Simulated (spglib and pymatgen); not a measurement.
**YWC2 in Pnma**

Space group Pnma (No. 62); a = 5.7225 Å, b = 3.3821 Å, c = 10.7797 Å, α = β = γ = 90.00°

```
atom  site  symmetry       x       y       z
----  ----  --------  ------  ------  ------
Y       4c       .m.  0.0861  0.2500  0.1375
W       4c       .m.  0.0968  0.7500  0.3889
C       4c       .m.  0.1592  0.2500  0.7529
C       4c       .m.  0.2210  0.2500  0.4825
```

### Question
Do the factor-group analysis of the Γ-point phonons.

### Answer
Point group mmm, 16 atoms in the primitive cell, 48 modes. Γ = 8Ag + 4B1g + 8B2g + 4B3g + 4Au + 8B1u + 4B2u + 8B3u. Acoustic: B1u + B2u + B3u. IR active: 7B1u + 3B2u + 7B3u. Raman active: 8Ag + 4B1g + 8B2g + 4B3g. Silent: 4Au. (Labels as in phonopy's character tables, standard setting.)

### Question
Which tensor components does the point group allow?

### Answer
```
Quantity                                                                                Value
------------------------  -------------------------------------------------------------------
Point group                                                                               mmm
Centre of inversion                                                                       yes
Chiral (Sohncke) group                                                                     no
Spontaneous polarisation                                                            forbidden
Dielectric tensor                                       3 independent; non-zero ε11, ε22, ε33
Piezoelectric tensor                                                                 all zero
Elastic tensor            9 independent; non-zero C11, C12, C13, C22, C23, C33, C44, C55, C66
```

(Cartesian frame: a along x, b in the xy plane; Voigt indices.)

Structure: Materials Project mp-1189574, relaxed with DFT. Analysis: spglib and pymatgen, 0.01 Å.
